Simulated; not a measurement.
## Si₂Ru: a form to analyse

Space group I4/mcm (No. 140); a = 5.5657 Å, b = 5.5657 Å, c = 5.4280 Å, α = 90.00°, β = 90.00°, γ = 90.00°

```tsv
atom	site	symmetry	x	y	z
Si	8h	m.2m	0.3484	0.1516	0.0000
Ru	4a	422	0.0000	0.0000	0.2500
```

Q: Which lines does a powder of this crystal give with Cu Kα radiation (λ = 1.54184 Å)?

A: Simulated powder pattern, Cu Kα, λ = 1.54184 Å (kinematic, ideal powder, no thermal factors, no anomalous dispersion; the 30 strongest lines at most, above 1 %, up to 2θ = 90°):

| 2θ (°) | I/Imax (%) | hkl |
|---|---|---|
| 22.59 | 100 | (110) |
| 32.17 | 42 | (200) |
| 33.00 | 5.7 | (002) |
| 39.84 | 24 | (211) |
| 40.37 | 92 | (112) |
| 46.13 | 25 | (220) |
| 46.75 | 59 | (202) |
| 51.95 | 52 | (310) |
| 57.88 | 19 | (222) |
| 62.94 | 16 | (312) |
| 63.57 | 5.9 | (213) |
| 67.29 | 2.1 | (400) |
| 69.24 | 7.6 | (004) |
| 71.98 | 1.3 | (330) |
| 72.10 | 1.8 | (411) |
| 73.87 | 6.8 | (114) |
| 76.55 | 12 | (420) |
| 77.02 | 19 | (402) |
| 78.40 | 5.9 | (204) |
| 81.49 | 18 | (332) |
| 85.92 | 10 | (422) |
| 87.27 | 7.8 | (224) |
| 89.87 | 6.3 | (510) |

The structure was relaxed: r2SCAN, not spin-polarised, no dispersion term. These elements were put into this structure type; it need not be a real phase. Worked out with spglib and pymatgen to 0.01 Å.
